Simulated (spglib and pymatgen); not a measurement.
Space group P6₃/mcm (No. 193); a = 8.488 Å, b = 8.488 Å, c = 6.505 Å, α = 90.00°, β = 90.00°, γ = 120.00°

```
atom  site  symmetry       x       y       z
----  ----  --------  ------  ------  ------
Y       4d       3.2  0.3333  0.6667  0.0000
Y       6g       m2m  0.2209  0.2209  0.7500
Ge      6g       m2m  0.4093  0.4093  0.2500
C       2b      -3.m  0.0000  0.0000  0.0000
```

In the conventional cell, repeated periodically, the Y atom at (0.3333, 0.6667, 0.0000) of the first cell is removed; no atom relaxes.

### Question
Give the symmetry of the changed crystal and its independent sites.

### Answer
Trigonal, point group 32 (order 6, from 24), Pearson symbol hP17. Geometry alone; nothing is said of energy. Sites in one of the equivalent settings:

Space group P312 (No. 149); a = b = 8.4879 Å, c = 6.5054 Å, α = β = 90.00°, γ = 120.00°

| atom | site | symmetry | x | y | z |
|---|---|---|---|---|---|
| Y | 1f | 3.2 | 0.6667 | 0.3333 | 0.5000 |
| Y | 1d | 3.2 | 0.3333 | 0.6667 | 0.5000 |
| Y | 1e | 3.2 | 0.6667 | 0.3333 | 0.0000 |
| Y | 6l | 1 | 0.2209 | 0.2209 | 0.7500 |
| Ge | 6l | 1 | 0.4093 | 0.4093 | 0.2500 |
| C | 1b | 3.2 | 0.0000 | 0.0000 | 0.5000 |
| C | 1a | 3.2 | 0.0000 | 0.0000 | 0.0000 |

The structure is the DFT-relaxed one (GGA, GGA+U or r2SCAN) of Materials Project entry mp-1178768. Analysis: spglib and pymatgen, 0.01 Å.
